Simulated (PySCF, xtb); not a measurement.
B(AsH2)(H)(OMe) (CH6AsBO), SMILES COB[AsH2]. One conformer was computed; it need not be the lowest.

Harmonic wavenumbers (cm⁻¹) from GFN2-xTB (xtb 6.7.1) at its own minimum, in rising order: 101, 131, 168, 178, 301, 563, 594, 722, 787, 969, 1006, 1066, 1128, 1146, 1310, 1412, 1468, 1473, 1887, 1932, 2471, 2953, 2970, 2980.

What does B3LYP-D3(BJ)/def2-SVP in PySCF 2.14.0 give at its own minimum? (The exact figures need the calculation; the answer reports its results.)

122, 153, 164, 191, 301, 534, 588, 742, 860, 992, 997, 1110, 1181, 1189, 1384, 1467, 1471, 1494, 2186, 2202, 2547, 3022, 3116, 3122. Paired by order, the mean absolute difference is 63 cm⁻¹ and the zero-point energies are 42.5 and 44.5 kcal/mol.
